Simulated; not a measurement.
# Formation energy and levels of the substitutional impurity N_S in CsLaS2 (R-3m)

Aim: at which Fermi levels does N_S in CsLaS2 (R-3m) change its charge? The model is a cell of 24 host atoms with 1 S taken out and 1 N put in.

Main program and level: unnamed code; place-levels on PBEsol runs: charge-transition levels and formation energies with image-charge correction and potential alignment at the atomic sites; PAW set soft_1.

## 1. The structure

The cell holds 24 atoms: 6 Cs, 6 La, 11 S and 1 N. Its edges and angles: a = 8.570 Å, b = 12.855 Å, c = 8.303 Å, α = 75.0°, β = 75.0°, γ = 60.0°. It derives from CsLaS2 (space group R-3m). Nearest the centre at fractional (0.385, 0.590, 0.688): N7 at 0.00 Å, La6 at 2.89 Å, La18 at 2.89 Å, La10 at 2.89 Å, Cs17 at 3.50 Å, Cs21 at 3.50 Å, Cs9 at 3.50 Å, S20 at 3.88 Å.

Coordinates:

```xyz
24
Lattice="-4.2850 7.4218 0.0000 -12.8550 0.0000 0.0000 -2.1425 1.2370 7.9263" Properties=species:S:1:pos:R:3 pbc="T T T"
Cs    0.0000    0.0000    0.0000
La   -4.2850    2.4739    3.9632
S    -6.4275    3.7109    5.4569
S    -2.1425    1.2370    2.4694
Cs   -4.2850    0.0000    0.0000
La   -8.5700    2.4739    3.9632
N   -10.7125    3.7109    5.4569
S    -6.4275    1.2370    2.4694
Cs   -8.5700    0.0000    0.0000
La  -12.8550    2.4739    3.9632
S   -14.9975    3.7109    5.4569
S   -10.7125    1.2370    2.4694
Cs   -2.1425    3.7109    0.0000
La   -6.4275    6.1849    3.9632
S    -8.5700    7.4218    5.4569
S    -4.2850    4.9479    2.4694
Cs   -6.4275    3.7109    0.0000
La  -10.7125    6.1849    3.9632
S   -12.8550    7.4218    5.4569
S    -8.5700    4.9479    2.4694
Cs  -10.7125    3.7109    0.0000
La  -14.9975    6.1849    3.9632
S   -17.1400    7.4218    5.4569
S   -12.8550    4.9479    2.4694
```

Screening for the image-charge correction: ε∞ = (5.24, 5.24, 4.40), ε0 = (14.97, 14.97, 9.81), from a response run on this crystal (DFPT, PBEsol) at that run's own cell.

The cell's shortest repeat is 8.3 Å.

## 2. Charge states

A transition level is the Fermi level at which two charge states cost the same, so each charge needs its own total energy, at its own relaxed structure.

Each atom starts 0.03 Å or so off its site in a random direction. Forces are taken at one point at (¼, ¼, ¼). The cell holds 1 electron more than the neutral one, with a uniform background that keeps it neutral on the whole.

The sampling was tested on the host first: at the k-points planned (1x1x1 shifted 0.25 0.25 0.25) its energy lies 0.005 eV an atom from the dense-mesh value, under the bound of 0.02 eV set for this test; that bounds the host's error, not the defect's.

One of the inputs; charge, spin and start change from state to state.

Contents of qm1.relax/input.yaml:

```yaml
crystal:
  lattice:
    - [-2.14249911, 3.71091732, 0.0]
    - [-4.28499822, 0.0, 0.0]
    - [-2.14249911, 1.23697244, 7.92634274]
  atoms:
    - { symbol: Cs, position: [0.0, 0.0, 0.0] }
    - { symbol: La, position: [0.5, 0.5, 0.5] }
    - { symbol: S, position: [0.77051467, 0.77051467, 0.68845599] }
    - { symbol: S, position: [0.22948533, 0.22948533, 0.31154401] }
  supercell: [2, 3, 1]
  defects: [{ substitution: { at: 6, symbol: "N" } }]
total_charge: -1
basis:
  ecutwfc: 420
  xc_grid: 2
hamiltonian:
  xc: pbesol
  pseudopotentials: { kind: paw, paw: { folder: soft_1 }, xc_functional: pbe }
kpoints:
  mp_grid: { grid: [1, 1, 1], shift: [0.25, 0.25, 0.25] }
scf:
  occupations: { method: fixed }
  max_iter: 80
output:
  forces: true
  charged_corrections: { epsilon: [5.24, 5.24, 4.4], static_epsilon: [14.97, 14.97, 9.81] }
relax:
  f_tol: 0.02
  max_steps: 80
  random_displacement: { amplitude: 0.03, seed: 5443 }
checkpoint:
  write: "../qm1.relax.run"
  compress: false
  write_wavefunctions: true
  write_every: 100000
```

Launch:

```console
$ dft run input.yaml --threads 8 --pin off --max-ram 15073MiB --backend cpu --events-out ev --progress --plain --runs-dir out
```

The run of this state that the levels use, under PBEsol:

Contents of qm1.point/input.yaml:

```yaml
crystal:
  checkpoint: "../qm1.relax.run"
  host: checkpoint
total_charge: -1
basis:
  ecutwfc: 420
  xc_grid: 2
hamiltonian:
  xc: pbesol
  pseudopotentials: { kind: paw, paw: { folder: soft_1 }, xc_functional: pbe }
kpoints:
  mp_grid: { grid: [1, 1, 1], shift: [0.25, 0.25, 0.25] }
scf:
  occupations: { method: fixed }
  max_iter: 80
output:
  forces: true
  eigenvalues: true
  charged_corrections:
    epsilon: [5.24, 5.24, 4.4]
    static_epsilon: [14.97, 14.97, 9.81]
    defect_position: [0.385257, 0.590172, 0.688456]
  eigenstates: { localisation: true }
  populations: true
  band_densities: [{ bands: [v1, v1] }, { bands: [c1, c1] }]
  write_density: true
  write_potential: true
  volumetric_format: npy
checkpoint:
  read: "../qm1.relax.run"
  write: "../qm1.point.run"
  compress: false
  write_wavefunctions: false
  write_every: 100000
```

Relaxations under PBEsol at one point at (¼, ¼, ¼); times on 8 threads of Arm Neoverse V1, shared host:

| charge | moment (μB) | occupations | outcome | steps | largest displacement against the far atoms (Å) | time |
| --- | --- | --- | --- | --- | --- | --- |
| −1 | 0 | fixed | converged | 9 | 0.75 | 24 s |
| 0 | 1 | fixed | converged | 17 | 0.79 | 1.7 min |

Single points under PBEsol at one point at (¼, ¼, ¼); times on 8 threads of Arm Neoverse V1, shared host:

| charge | moment (μB) | occupations | outcome | time |
| --- | --- | --- | --- | --- |
| −1 | 0 | fixed | converged | 3.2 s |
| 0 | 1 | fixed | converged | 8.2 s |

Distances (Å) from N7 to the nearest atoms after relaxation with PBEsol:

| charge | moment (μB) | 1. | 2. | 3. | 4. | 5. | 6. |
| --- | --- | --- | --- | --- | --- | --- | --- |
| −1 | 0 | La 2.33 | La 2.34 | La 2.34 | S 3.44 | S 3.47 | S 3.47 |
| 0 | 1 | La 2.30 | La 2.42 | La 2.50 | S 3.42 | S 3.42 | S 3.44 |

## 3. Levels against the band edges, PBEsol, one point at (¼, ¼, ¼)

A charged cell interacts with its images and the background, and its potential has another zero than the host's. place-levels removes the first by a point-charge model, screened by the static dielectric constant since the ions have relaxed around the charge, and the second by comparing potentials at atoms far from the defect.

The host is a run of the defect-free crystal in the same cutoffs, grids and k-points, so that basis and sampling errors cancel in part in the differences. The host is run in a cell of 4 atoms on a matching mesh. Its band edges are searched through the zone by a band path, so the gap is smaller than, or equal to, that on the mesh. Chemical potentials are energies per atom of S (S12 rings, Pnnm, not the stable S8 form) and N (N2 molecule), run with the same functional and cutoff.

Contents of levels.point.yaml:

```yaml
host:
  run: host.point.run
states: [qm1.point.run, q0_M1.point.run]
geometry_from:
  qm1.point.run: qm1.relax.run
  q0_M1.point.run: q0_M1.relax.run
  host.point.run: host.relax.run
chemical_potentials:
  S:
    energy: -884.879195
    dataset: "<sha256 of the dataset>"
  "N":
    energy: -378.476431
    dataset: "<sha256 of the dataset>"
epsilon: [5.24, 5.24, 4.4]
static_epsilon: [14.97, 14.97, 9.81]
vertical:
  - { from: qm1.point.run, to: qm1.point_neutral.run }
```

Launch:

```console
$ dft place-levels levels.point.yaml -- --threads 8 --pin off --max-ram 15073MiB
```

Numbers of over 12 decimals in the logs are rounded to 6 here.

Output:

```text
[... repeated set-up lines and file paths are left out, and long positions are rounded to six places ...]
(0/-1) 0.433 eV above the valence edge, 1.909 eV under the conduction edge
formation energy of charge 0: +3.997 eV with the Fermi level at the valence edge
formation energy of charge -1: +4.430 eV with the Fermi level at the valence edge
vertical -1 to 0: no energy, since no alignment is typed
  the change from vertical[0].from (qm1.point.run) to vertical[0].to (qm1.point_neutral.run): by its potential at epsilon [5.24, 5.24, 4.4] it stands at 0.218 0.478 0.469, with an rms radius of about 3.5 Å (1.8 2.6 1.4 Å across the planes of the cell's [...]
  edges by pbesol, gap 2.342 eV; the host is sampled to repeats of 10.28 Å
  the defect's cells are sampled to repeats of 10.28 Å, like sampling
  charge 0: +0.000 eV for its dipole among its images, +0.000 omitted
  charge -1: -80632.1088 eV with its correction of +0.232 eV, at epsilon [14.97, 14.97, 9.81], aligned at sites: -0.0618 eV, mean over 14 atomic sites at or beyond 4.15 Å from the host's site at [0.3864, 0.5885, 0.6889] by the defect at [0.3853, 0.5902, [...]
  of states[1] (q0_M1.point.run): its alignment with the host at atomic sites is doubtful: the mean over the far sites moves by +0.0933 eV from their farther parts to their nearer, more than 0.05 eV. [...]
  of states[0] (qm1.point.run): it parts from the run at its places by a charge that spreads by about 1.8 Å along one vector (1.3 Å or more is wide), by its potential at epsilon [5.24, 5.24, 4.4], taken for that of held ions (one typed too small widens it), [...]
  of vertical[0].from (qm1.point.run): it parts from the run at its places by a charge that spreads by about 1.8 Å along one vector (1.3 Å or more is wide), by its potential at epsilon [5.24, 5.24, 4.4], taken for that of held ions (one typed too small widens [...]
```

Elapsed: 0.15 s, on 8 threads of Arm Neoverse V1, shared host.

Under PBEsol the gap is 2.34 eV, (0/−1) 0.43 eV.

Levels between the charges placed, in eV above the valence top:

|  | gap (eV) | (0/−1) |
| --- | --- | --- |
| PBEsol | 2.34 | 0.43 |

Corrections by state:

| charge | moment (μB) | image terms and alignment (eV) | band filling (eV) | ε used | over the lowest of its charge, as the program ranks them, band filling apart (eV) |
| --- | --- | --- | --- | --- | --- |
| 0 | 1.0 | 0.000 | - | - | 0.000 |
| −1 | 0.0 | 0.232 | - | principal values (9.81, 14.97, 14.97) | 0.000 |

The charged structures listed were also run neutral, and place-levels reads from each pair, by the potential or the spins, how wide the charge is by which they differ; that can be the carrier of either run.

| charge | rms radius (Å) | spread where it is widest against the cell (Å) | wide from (Å) | reading |
| --- | --- | --- | --- | --- |
| −1 | 3.5 | 1.81 | 1.27 | wide |

The neutral runs of these pairs need not share the spin of the lowest neutral state, and very wide values only mean spread over the cell.

From the program's caveats on the states, each cut to its opening words:

- charge 0 (1 μB): its alignment with the host at atomic sites is doubtful: the mean over the far sites moves by +0.0933 eV from their farther parts to their nearer, more than [...]
- charge 0 (1 μB): its displacements don't fall off away from the defect: farther atoms stand 0.058 Å off the host's places
- charge −1: it parts from the run at its places by a charge that spreads by about 1.8 Å along one vector (1.3 Å or more is wide), by its potential at epsilon [5.24, 5.24, [...]
- charge −1: its alignment with the host at atomic sites is doubtful: the mean over the far sites moves by -0.1730 eV from their farther parts to their nearer, more than [...]

Chemical potentials of the elements' reference phases, run alike. Formation energy by charge state (elemental references; gap 2.34 eV):

| charge | at valence top (eV) | at conduction bottom (eV) | correction included (eV) |
| --- | --- | --- | --- |
| 0 | 4.00 | 4.00 | 0.00 |
| −1 | 4.43 | 2.09 | 0.23 |

```json
{"Fermi level (eV)": "0.00", "lowest formation energy (eV)": "4.00"}
{"Fermi level (eV)": "0.21", "lowest formation energy (eV)": "4.00"}
{"Fermi level (eV)": "0.43", "lowest formation energy (eV)": "4.00"}
{"Fermi level (eV)": "0.64", "lowest formation energy (eV)": "3.79"}
{"Fermi level (eV)": "0.85", "lowest formation energy (eV)": "3.58"}
{"Fermi level (eV)": "1.06", "lowest formation energy (eV)": "3.37"}
{"Fermi level (eV)": "1.28", "lowest formation energy (eV)": "3.15"}
{"Fermi level (eV)": "1.49", "lowest formation energy (eV)": "2.94"}
{"Fermi level (eV)": "1.70", "lowest formation energy (eV)": "2.73"}
{"Fermi level (eV)": "1.92", "lowest formation energy (eV)": "2.51"}
{"Fermi level (eV)": "2.13", "lowest formation energy (eV)": "2.30"}
{"Fermi level (eV)": "2.34", "lowest formation energy (eV)": "2.09"}
```

## 4. Levels against the band edges, PBEsol, k-mesh 1x1x1 Gamma

The energy is taken again at the zone centre alone, on the same structure.

Contents of qm1.s0/input.yaml:

```yaml
crystal:
  checkpoint: "../qm1.relax.run"
  host: checkpoint
total_charge: -1
basis:
  ecutwfc: 420
  xc_grid: 2
hamiltonian:
  xc: pbesol
  pseudopotentials: { kind: paw, paw: { folder: soft_1 }, xc_functional: pbe }
kpoints:
  mp_grid: { grid: [1, 1, 1] }
scf:
  occupations: { method: fermi_dirac, width: 0.01 }
  max_iter: 80
output:
  forces: true
  eigenvalues: true
  charged_corrections:
    epsilon: [5.24, 5.24, 4.4]
    static_epsilon: [14.97, 14.97, 9.81]
    defect_position: [0.385257, 0.590172, 0.688456]
checkpoint:
  read: "../qm1.relax.run"
  write: "../qm1.s0.run"
  compress: false
  write_wavefunctions: false
  write_every: 100000
```

Run time: 2.6 s. Hardware: 8 threads; peak memory 0.81 GiB; 15 s of CPU time.

Contents of levels.s0.yaml:

```yaml
host:
  run: host.s0.run
states: [qm1.s0.run, q0_M1.s0.run]
geometry_from:
  qm1.s0.run: qm1.relax.run
  q0_M1.s0.run: q0_M1.relax.run
  host.s0.run: host.relax.run
chemical_potentials:
  S:
    energy: -884.879195
    dataset: "<sha256 of the dataset>"
  "N":
    energy: -378.476431
    dataset: "<sha256 of the dataset>"
```

Launch:

```console
$ dft place-levels levels.s0.yaml -- --threads 8 --pin off --max-ram 15073MiB
```

Output:

```text
(0/-1) 0.493 eV above the valence edge, 1.837 eV under the conduction edge
formation energy of charge 0: +3.928 eV with the Fermi level at the valence edge
formation energy of charge -1: +4.421 eV with the Fermi level at the valence edge
  edges by pbesol, gap 2.330 eV; the host is sampled to repeats of 8.30 Å
[... the lines on each state left out ...]
```

Run time: 0.11 s. Hardware: 8 threads.

Under PBEsol the gap is 2.33 eV, (0/−1) 0.49 eV; the stage before (PBEsol, at other k-points) gave a gap of 2.34 eV and levels within 0.06 eV of these.

## 5. place-levels, PBEsol, k-mesh 1x1x1 zone corner

The energy is taken again at a 1×1×1 shifted mesh, on the same structure.

qm1.s1/input.yaml, as its differences from qm1.s0/input.yaml of step 4:

```diff
@@ -11,3 +11,3 @@
 kpoints:
-  mp_grid: { grid: [1, 1, 1] }
+  mp_grid: { grid: [1, 1, 1], shift: [0.5, 0.5, 0.5] }
 scf:
@@ -24,3 +24,3 @@
   read: "../qm1.relax.run"
-  write: "../qm1.s0.run"
+  write: "../qm1.s1.run"
   compress: false
```

Run time: 2.5 s. Hardware: 8 threads; peak memory 1 GiB.

Contents of levels.s1.yaml:

```yaml
host:
  run: host.s1.run
states: [qm1.s1.run, q0_M1.s1.run]
geometry_from:
  qm1.s1.run: qm1.relax.run
  q0_M1.s1.run: q0_M1.relax.run
  host.s1.run: host.relax.run
chemical_potentials:
  S:
    energy: -884.879195
    dataset: "<sha256 of the dataset>"
  "N":
    energy: -378.476431
    dataset: "<sha256 of the dataset>"
```

Launch:

```console
$ dft place-levels levels.s1.yaml -- --threads 8 --pin off --max-ram 15073MiB
```

Output:

```text
(0/-1) 0.382 eV above the valence edge, 1.967 eV under the conduction edge
formation energy of charge 0: +4.062 eV with the Fermi level at the valence edge
formation energy of charge -1: +4.444 eV with the Fermi level at the valence edge
  edges by pbesol, gap 2.349 eV; the host is sampled to repeats of 10.28 Å
[... the lines on each state left out ...]
```

It took 0.11 s on 8 threads.

Under PBEsol the gap is 2.35 eV, (0/−1) 0.38 eV; the stage before (PBEsol, at other k-points) gave a gap of 2.33 eV and levels within 0.11 eV of these.

(Continued in part 2 of 2.)

[Logs are printed without paths, hosts, clocks, repeated set-up lines and the standing remarks that a program may print on its own settings, such as how far it seeks lower states.]

[Hosts, paths, dates, database ids (printed as entryN), source tags and the programs' standing remarks are cut or masked in the printed files.]

[Where a table of states has a column of steps, it counts the stored structures, which are thinned; the runs took as many ionic steps or more.]

[A defect's name tells the site on which it was built; relaxed atoms can leave that site.]

[For some hosts the program warned that the k-mesh of the response run may be too coarse for force constants and the static dielectric constant; such warnings are not shown here.]
